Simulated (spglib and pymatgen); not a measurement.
Consider the following.

```xyz
10
Lattice="2.0038 -6.9569 0.0000 2.0038 6.9569 0.0000 0.0000 0.0000 8.8767" Properties=species:S:1:pos:R:3 pbc="T T T"
Yb     0.0000     0.0000     4.4384
Yb     0.0000     0.0000     0.0000
Pr     2.0038    -3.4457     2.2192
Pr     2.0038     3.4457     6.6576
S      2.0038    -1.9254     5.1849
S      2.0038     1.9254     3.6918
S      2.0038     1.9254     0.7465
S      2.0038    -1.9254     8.1302
S      2.0038     5.4507     2.2192
S      2.0038    -5.4507     6.6576
```

Task: What is the symmetry of this crystal? Give space group, standard cell and sites.

Result: Orthorhombic, point group mmm, Pearson symbol oS20; the primitive cell holds 10 atoms. Sites, in one of the equivalent choices of origin:

Space group Cmcm (No. 63); a = 4.0077 Å, b = 13.9137 Å, c = 8.8767 Å, α = 90.00°, β = 90.00°, γ = 90.00°

| atom | site | symmetry | x | y | z |
|---|---|---|---|---|---|
| Yb | 4a | 2/m.. | 0.0000 | 0.0000 | 0.0000 |
| Pr | 4c | m2m | 0.0000 | 0.7476 | 0.2500 |
| S | 8f | m.. | 0.0000 | 0.3616 | 0.0841 |
| S | 4c | m2m | 0.0000 | 0.1082 | 0.2500 |

Structure: Materials Project mp-1079995, relaxed with DFT. (spglib and pymatgen; tolerance 0.01 Å.)
